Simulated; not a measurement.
Defect migration in TeO2 (P4_12_12): O vacancy, charge state +2. These are PBE, PAW (plane waves to 420 eV) values and carry that method's errors.

Settings: 48 host sites, the relaxed PBE lattice, the Γ point alone, smearing 0.01 eV, spin-restricted, no image-charge correction. No zero-point or tunnelling terms. Spin-orbit coupling is left out. The charge state is imposed; whether it is stable for some Fermi level was not computed. Forms of the defect that were not tried may lie lower.

Barriers: single points on a 2×2×2 k-point mesh shifted by half a step at the bands' geometries (they differ from the bands' own by up to 0.09 eV, and are uncertain by about as much).

The step: a nearby O atom hops onto the vacant site; the atom moves 2.79 Å along (-0.38, -0.38, 0.10) of the unit cell; the moving atom starts with neighbours Te at 1.87, Te at 2.25 Å and ends with Te at 1.87, Te at 2.25 Å.

Q: Estimate the migration barrier of this step that PBE, PAW returns for this input.

A: 0.51 eV, the same both ways. At the saddle the moving atom has neighbours 2 Te at 2.04 Å. The program found a first-order saddle point.
